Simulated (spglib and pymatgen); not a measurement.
The cell below is in an arbitrary setting: basis, origin, orientation and order of atoms are not standard.

```xyz
24
Lattice="3.6736 5.1742 10.0556 -5.8793 4.4795 6.8729 -4.0143 -2.6538 2.8321" Properties=species:S:1:pos:R:3 pbc="T T T"
Ba    -1.9399     7.6849    13.4698
Ba    -3.1499     5.9806    10.1575
Ba    -3.0934     2.7936     7.0624
Ba     0.0064     3.8296    12.4269
Ge    -3.6417     4.1354    13.6023
Ge     0.1497     2.2201     6.1727
Ge    -3.0308     7.4972    16.6967
Ge    -5.6683     3.7822     9.4770
Mg    -3.5851     1.9619    11.1850
Mg    -5.4219    -0.6252     6.1572
O     -5.4564     1.3259     5.8987
O     -5.1600     5.1039    13.6586
O      0.6561     6.5083    12.4858
O     -2.4154     4.9809    12.7193
O      2.3329     4.1865     8.6112
O      0.1131     1.0600     2.5351
O     -5.7120     3.3662     7.7244
O     -4.2663     6.6872    17.5999
O     -4.0026     3.3736     9.8782
O     -0.2189     5.2757    10.0905
O     -0.4088     2.9733     7.6638
O     -6.9222     2.9465    10.3301
O     -2.6015     0.3665     8.1316
O     -1.2839     1.7407     5.2684
```

Determine the space group and list the independent atoms.

Tetragonal, point group -42m, Pearson symbol tP24; the primitive cell holds 24 atoms. Sites, in one of the equivalent choices of origin:

Space group P-42₁m (No. 113); a = b = 8.4078 Å, c = 5.5838 Å, α = β = γ = 90.00°

| atom | site | symmetry | x | y | z |
|---|---|---|---|---|---|
| Ba | 4e | ..m | 0.1647 | 0.3353 | 0.4914 |
| Mg | 2a | -4.. | 0.0000 | 0.0000 | 0.0000 |
| Ge | 4e | ..m | 0.3590 | 0.1410 | 0.0419 |
| O | 2c | 2.mm | 0.5000 | 0.0000 | 0.1600 |
| O | 4e | ..m | 0.1385 | 0.6385 | 0.2682 |
| O | 8f | 1 | 0.1830 | 0.0788 | 0.1851 |

Coordinates from mp-1190545 of the Materials Project (computed, not measured). (spglib and pymatgen; tolerance 0.01 Å.)
